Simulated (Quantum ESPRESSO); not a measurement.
Field gradients of Cs2KTlF6 from PBE PAW (JTH datasets; density from pw.x of a modified build of Quantum ESPRESSO, gradients reconstructed from it by a script). The input of pw.x:

```
&CONTROL
  calculation = 'scf'
  prefix = 'x'
  pseudo_dir = './pseudo'
  outdir = './out'
  tprnfor = .true.
/
&SYSTEM
  ibrav = 0
  nat = 10
  ntyp = 4
  ecutwfc = 45
  ecutrho = 180
  occupations = 'fixed'
  nbnd = 45
/
&ELECTRONS
  conv_thr = 1e-11
/
ATOMIC_SPECIES
K 39.098 K.GGA_PBE-JTH.UPF
Cs 132.905 Cs.GGA_PBE-JTH.UPF
Tl 204.380 Tl.GGA_PBE-JTH.UPF
F 18.998 F.GGA_PBE-JTH.UPF
CELL_PARAMETERS angstrom
    0.000000000000     4.783535000000     4.783535000000
    4.783535000000     0.000000000000     4.783535000000
    4.783535000000     4.783535000000     0.000000000000
ATOMIC_POSITIONS crystal
K      0.500000000000     0.500000000000     0.500000000000
Cs     0.250000000000     0.250000000000     0.250000000000
Cs     0.750000000000     0.750000000000     0.750000000000
Tl     0.000000000000     0.000000000000     0.000000000000
F      0.230310000000     0.769690000000     0.769690000000
F      0.769690000000     0.230310000000     0.230310000000
F      0.769690000000     0.230310000000     0.769690000000
F      0.230310000000     0.769690000000     0.230310000000
F      0.769690000000     0.769690000000     0.230310000000
F      0.230310000000     0.230310000000     0.769690000000
K_POINTS automatic
4 4 4 0 0 0
```
Geometry: a computed entry of the Materials Project; it was not checked against measured cells. It is Cs2KTlF6 in Fm-3m; whether this form has been observed was not checked. Stability against distortions was not tested.

Vzz is the sum of three terms, each taken along its main axis: the smooth valence density, the ions (nucleus and frozen core) with the augmentation charges of all other spheres, and the all-electron minus smooth density in the atom's own sphere. The split hangs on the datasets.  Cores are frozen. Against all-electron runs on small test molecules, this scheme's |Vzz| missed by −6 to +4 % (−29 % in KF) on F.

| site | smooth valence density | ions and other spheres | own sphere | Vzz (a.u.) |
|---|---|---|---|---|
| F (atoms 5, 6, 7, 8, 9, 10) | -0.076 | 0.253 | [?] | [?] |

### Question
Some entries are withheld; supply them.

### Answer

- F (atoms 5, 6, 7, 8, 9, 10), own sphere: 0.818
- F (atoms 5, 6, 7, 8, 9, 10), Vzz (a.u.): 0.994
